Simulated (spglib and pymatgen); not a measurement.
**VPt: one structure**

An unreduced description of a crystal follows.

```cif
data_Pt4V4
_chemical_formula_sum 'Pt4 V4'
_space_group_name_H-M_alt 'P 1'
_space_group_IT_number 1
_cell_length_a 5.14694
_cell_length_b 7.01890
_cell_length_c 5.14694
_cell_angle_alpha 137.164
_cell_angle_beta 62.821
_cell_angle_gamma 109.570
loop_
_space_group_symop_operation_xyz
  'x, y, z'
loop_
_atom_site_label
_atom_site_type_symbol
_atom_site_fract_x
_atom_site_fract_y
_atom_site_fract_z
_atom_site_occupancy
Pt1 Pt 0.02955 0.48522 0.80602 1
Pt2 Pt 0.27955 0.84616 0.41696 1
Pt3 Pt 0.52955 0.48522 0.30602 1
Pt4 Pt 0.77955 0.84616 0.91696 1
V1 V 0.52955 0.33621 0.65701 1
V2 V 0.27955 0.99517 0.06597 1
V3 V 0.77955 0.99517 0.56597 1
V4 V 0.02955 0.33621 0.15701 1
```

### Question
What is the symmetry of this crystal? Give space group, standard cell and sites.

### Answer
Orthorhombic, point group mmm, Pearson symbol oP4; the primitive cell holds 4 atoms. Sites, in one of the equivalent choices of origin:

Space group Pmma (No. 51); a = 4.393 Å, b = 2.682 Å, c = 4.772 Å, α = β = γ = 90.00°

```
atom  site  symmetry       x       y       z
----  ----  --------  ------  ------  ------
V       2e       mm2  0.2500  0.0000  0.1705
Pt      2f       mm2  0.2500  0.5000  0.6805
```

Structure: Materials Project mp-1017531, relaxed with DFT. (spglib and pymatgen; tolerance 0.01 Å.)
